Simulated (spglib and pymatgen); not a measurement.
```cif
data_Ag20Sr20
_chemical_formula_sum 'Sr20 Ag20'
_space_group_name_H-M_alt 'Pnma'
_space_group_IT_number 62
_space_group_name_Hall '-P 2ac 2n'
_cell_length_a 42.04408
_cell_length_b 4.73142
_cell_length_c 6.36950
_cell_angle_alpha 90.000
_cell_angle_beta 90.000
_cell_angle_gamma 90.000
loop_
_atom_site_label
_atom_site_type_symbol
_atom_site_symmetry_multiplicity
_atom_site_Wyckoff_symbol
_atom_site_fract_x
_atom_site_fract_y
_atom_site_fract_z
_atom_site_occupancy
Sr1 Sr 4 c 0.36390 0.25000 0.13470 1
Sr2 Sr 4 c 0.16380 0.25000 0.12540 1
Sr3 Sr 4 c 0.06390 0.25000 0.37160 1
Sr4 Sr 4 c 0.23590 0.75000 0.38820 1
Sr5 Sr 4 c 0.46410 0.25000 0.37090 1
Ag1 Ag 4 c 0.10690 0.75000 0.12250 1
Ag2 Ag 4 c 0.00690 0.75000 0.38030 1
Ag3 Ag 4 c 0.19320 0.25000 0.63750 1
Ag4 Ag 4 c 0.29300 0.25000 0.37870 1
Ag5 Ag 4 c 0.09310 0.25000 0.88140 1
```

**Question.** How many optical modes are there at Γ, of which symmetry, and which show in IR and Raman spectra?

**Answer.** Point group mmm, 40 atoms in the primitive cell, 120 modes. Γ = 20Ag + 10B1g + 20B2g + 10B3g + 10Au + 20B1u + 10B2u + 20B3u. Acoustic: B1u + B2u + B3u. IR active: 19B1u + 9B2u + 19B3u. Raman active: 20Ag + 10B1g + 20B2g + 10B3g. Silent: 10Au. (Labels as in phonopy's character tables, standard setting.)

Structure: Materials Project mp-568716, relaxed with DFT. (spglib and pymatgen; tolerance 0.01 Å.)
